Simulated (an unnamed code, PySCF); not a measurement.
Reaction (SMILES): [AlH2] (AlH2) → [AlH] (AlH) + H atom (the Al-H bond at the site shown breaks; other sites are not compared here)
Each molecule is optimised on its own at B3LYP-D3(BJ)/def2-TZVP (unnamed code). Unstable Hartree-Fock reference: [AlH] (AlH). A spin state is the lowest found, not a proven ground state.
Geometry of the first species:
SMILES: [AlH2]
```xyz
3

Al     0.0874     0.0163     0.0646
H     -0.3521    -1.4588    -0.3706
H     -0.7845     1.2463    -0.4697
```
Charge 0, spin multiplicity 2.

Property: bond dissociation energy (0 K, with B3LYP-D3(BJ) harmonic zero-point energies from PySCF), in kcal/mol. Correlated levels leave the core frozen unless marked. Open shells are spin-unrestricted. Spin-orbit coupling is left out. No relativistic terms. Basis-set limits of correlation are two-point, X^-3; Hartree-Fock from the larger set (for Q and 5 zeta extrapolated as (X+1)exp(-9√X)).

CCSD(T)/CBS(cc-pV(Q+d)Z,cc-pV(5+d)Z) (unnamed code) gives 47.5 kcal/mol.

Q: Another calculation gave 46.8 kcal/mol. Which level was it?
(A) CAM-B3LYP/def2-TZVPD (unnamed code)
(B) HF/def2-TZVPD (PySCF)
(C) r2SCANh/def2-TZVPD (unnamed code)
(D) BLYP/def2-TZVPD (unnamed code)

A: D, BLYP/def2-TZVPD (unnamed code). The others give 49.4 (CAM-B3LYP), 53.7 (r2SCANh), 43.4 (HF) kcal/mol.
